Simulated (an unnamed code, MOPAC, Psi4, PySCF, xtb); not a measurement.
Noncovalent pair: H2O (SMILES O) (first 3 atoms) with C3H8O (SMILES CC(C)O); geometry from B3LYP-D3(BJ)/def2-TZVP, rigid monomers moved along the line of their centres of mass till H3···O7 is 1.72 Å.
(charge 0, multiplicity 1):
```xyz
15

O     -0.50999    -0.24999     0.81977
H     -0.89635     0.48937     0.34104
H     -0.84043    -0.16947     1.73175
C      0.99461    -1.19391     3.73650
C      0.08642    -0.02156     4.07482
C      0.65704     1.31145     3.63080
O     -1.19262    -0.15813     3.41664
H      1.95698    -1.09060     4.24163
H      1.16691    -1.24083     2.66006
H      0.55153    -2.13987     4.05865
H     -0.09062     0.00494     5.15681
H     -0.03497     2.12059     3.86602
H      0.83627     1.30413     2.55440
H      1.60257     1.50528     4.13895
H     -1.58122    -1.00292     3.67055
```

Counterpoise-corrected where a basis set is named; no monomer relaxation. Rows marked so take none.

Correlated levels freeze the cores. Rows in 6-31G* carry no dispersion term and start afresh at each structure (6-31G* with six Cartesian d functions). MP2/6-31G* freezes PySCF's default core. The state reached by PM7 isn't checked; PM7 holds dispersion and hydrogen-bond terms.

Codes used: unnamed code (Gaussian basis) for Hartree–Fock, density functionals and correlated methods; MOPAC for PM7 (differences of heats of formation); Psi4 for SAPT; PySCF for 6-31G* rows, the dispersion terms; xtb for the GFN methods. Values without a source in brackets are computed.

| level | interaction energy (kJ/mol) |
|---|---|
| PM7 | -34.8 |
| GFN1-xTB | -22.3 |
| HF/6-31G* (no counterpoise) | -20.5 |
| PBE-D4/def2-TZVPPD | -25.5 |
| wB97X-V/def2-TZVPPD | -24.4 |
| MP2/6-31G* | -15.8 |
| CCSD/aug-cc-pVDZ | -16.5 |
| CCSD(T)/aug-cc-pVDZ | -18.5 |
| SAPT0/jun-cc-pV(D+d)Z | … |

What belongs in the gaps?


- SAPT0/jun-cc-pV(D+d)Z, interaction energy (kJ/mol): -23.6

The unnamed code is a quantum-chemistry and plane-wave program.
